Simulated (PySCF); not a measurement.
Gas-phase reaction: 2 (HBO₂)₃ = 2 B₂O₂ + O₂ + 2 B(OH)₃

Computed with PySCF and rigid-rotor harmonic-oscillator thermochemistry at 1 bar. S°(298 K) at PBE0/def2-TZVP differs from the NASA 1993 table for (HBO₂)₃ (+10 J/mol/K); whether the harmonic model or the table's entry is off was not settled. † marks an energy on the PBE0/def2-TZVP geometry and frequencies; other levels use their own. 6-31G* has spherical d functions here. Open shells (unrestricted): O₂ (multiplicity 3); the rest are closed-shell singlets. B3LYP is the form with VWN-RPA correlation. The harmonic model lacks anharmonicity and excited electronic states, which grow with temperature; levels with a mode under 35 cm⁻¹ are left out. Internal rotation in (HBO₂)₃, B(OH)₃ is treated as a harmonic vibration of one conformer, which makes the entropy rough.

ΔH° and ΔS° at 298 K: B3LYP/6-31G* 1538 kJ, 525 J/K; B3LYP/def2-TZVP† 1489 kJ, 525 J/K; M06-2X/def2-TZVP† 1678 kJ, 525 J/K.

**Question.** With the heat capacities included, give log10 K (1 bar) at 500, 1000, 1400, 1600, 2000 K from B3LYP/6-31G*, B3LYP/def2-TZVP†, M06-2X/def2-TZVP†.

**Answer.** 
| T (K) | B3LYP/6-31G* | B3LYP/def2-TZVP† | M06-2X/def2-TZVP† |
|---|---|---|---|
| 500 | -133.1 | -128.0 | -147.8 |
| 1000 | -52.8 | -50.3 | -60.2 |
| 1400 | -30.1 | -28.2 | -35.3 |
| 1600 | -23.0 | -21.4 | -27.6 |
| 2000 | -13.2 | -11.9 | -16.9 |
